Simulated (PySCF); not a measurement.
Level of theory: PBE-D3(BJ)/def2-TZVP // CAM-B3LYP-D3(BJ)/def2-TZVP (PySCF 2.14.0). Isolated molecules, 0 K electronic values unless said otherwise. One relaxed conformer stands for a flexible species; it need not be the lowest. Excitations are Tamm–Dancoff values on a coarser integration grid. The basis has no diffuse functions, so Rydberg states are missing or too high.

Reference species (SMILES): `CC(=O)CC#N` (neutral, multiplicity 1).

The S1 oscillator strength is 0.000 and the S1 excitation (TDA) is 4.36 eV.

Changed species: `C/C(O)=C/C#N`.

### Question
Give the shifts of the S1 oscillator strength and S1 excitation (TDA).

### Answer
the S1 oscillator strength stays essentially unchanged; the S1 excitation (TDA) rises by 1.32 eV, to 5.68 eV.
